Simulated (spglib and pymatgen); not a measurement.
An unreduced description of a crystal follows.

```yaml
crystal:
  lattice:
    - [0.00000, 5.52649, 5.52649]
    - [-11.05298, -5.52649, -5.52649]
    - [5.52649, 0.00000, 5.52649]
  atoms:
    - { symbol: Ag, position: [0.73391, 0.40328, 0.07631] }
    - { symbol: Ce, position: [0.23391, 0.90328, 0.07631] }
    - { symbol: Cl, position: [0.48289, 0.65430, 0.57835] }
    - { symbol: Cl, position: [0.48289, 0.15226, 0.07631] }
    - { symbol: Cl, position: [0.98493, 0.65430, 0.57835] }
    - { symbol: Cl, position: [0.98493, 0.65430, 0.07631] }
    - { symbol: Cl, position: [0.98493, 0.15226, 0.57427] }
    - { symbol: Cl, position: [0.48289, 0.15226, 0.57427] }
    - { symbol: Cs, position: [0.48391, 0.65328, 0.07631] }
    - { symbol: Cs, position: [0.98391, 0.15328, 0.07631] }
```

Problem. Determine the space group and list the independent atoms.

Solution. Cubic, point group m-3m, Pearson symbol cF40; the primitive cell holds 10 atoms. Sites, in one of the equivalent choices of origin:

Space group Fm-3m (No. 225); a = 11.053 Å, b = 11.053 Å, c = 11.053 Å, α = 90.00°, β = 90.00°, γ = 90.00°

```tsv
atom	site	symmetry	x	y	z
Cs	8c	-43m	0.2500	0.2500	0.2500
Ce	4b	m-3m	0.5000	0.5000	0.5000
Ag	4a	m-3m	0.0000	0.0000	0.0000
Cl	24e	4m.m	0.0000	0.0000	0.2510
```

Coordinates from mp-1113570 of the Materials Project (computed, not measured). By spglib and pymatgen, symprec 0.01 Å.
